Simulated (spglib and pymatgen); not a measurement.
**K2PH3SeO8 in Pc**

Space group Pc (No. 7); a = 7.3957 Å, b = 7.6028 Å, c = 9.7047 Å, α = 90.00°, β = 128.87°, γ = 90.00°

| atom | site | symmetry | x | y | z |
|---|---|---|---|---|---|
| K | 2a | 1 | 0.9991 | 0.0556 | 0.4988 |
| K | 2a | 1 | 0.7863 | 0.4514 | 0.0824 |
| H | 2a | 1 | 0.3539 | 0.2635 | 0.2549 |
| H | 2a | 1 | 0.2676 | 0.2499 | 0.8957 |
| H | 2a | 1 | 0.5025 | 0.6770 | 0.1837 |
| P | 2a | 1 | 0.2343 | 0.4616 | 0.0407 |
| Se | 2a | 1 | 0.5366 | 0.0476 | 0.5328 |
| O | 2a | 1 | 0.4843 | 0.5387 | 0.1886 |
| O | 2a | 1 | 0.5413 | 0.1373 | 0.6944 |
| O | 2a | 1 | 0.2778 | 0.0501 | 0.8852 |
| O | 2a | 1 | 0.2348 | 0.6172 | 0.3892 |
| O | 2a | 1 | 0.2062 | 0.3003 | 0.1288 |
| O | 2a | 1 | 0.5702 | 0.2124 | 0.4342 |
| O | 2a | 1 | 0.7529 | 0.0951 | 0.1229 |
| O | 2a | 1 | 0.0397 | 0.4084 | 0.4596 |

Problem. Decompose the zone-centre vibrations into irreducible representations and say which are IR or Raman active.

Solution. Point group m, 30 atoms in the primitive cell, 90 modes. Γ = 45A' + 45A''. Acoustic: 2A' + A''. IR active: 43A' + 44A''. Raman active: 43A' + 44A''. Silent: none. (Labels as in phonopy's character tables, standard setting.)

Problem. Can this crystal be polar, piezoelectric or chiral, and how many independent tensor components has it?

Solution. 
```
Quantity                                                                                                     Value
------------------------  ----------------------------------------------------------------------------------------
Point group                                                                                                      m
Centre of inversion                                                                                             no
Chiral (Sohncke) group                                                                                          no
Spontaneous polarisation                                                                  allowed, components x, z
Dielectric tensor                                                       4 independent; non-zero ε11, ε22, ε33, ε13
Piezoelectric tensor                     10 independent; non-zero d11, d12, d13, d15, d24, d26, d31, d32, d33, d35
Elastic tensor            13 independent; non-zero C11, C12, C13, C15, C22, C23, C25, C33, C35, C44, C46, C55, C66
```

(Cartesian frame: b along y, a along x; Voigt indices.)

The structure is the DFT-relaxed one (GGA, GGA+U or r2SCAN) of Materials Project entry mp-1211877. By spglib and pymatgen, symprec 0.01 Å.
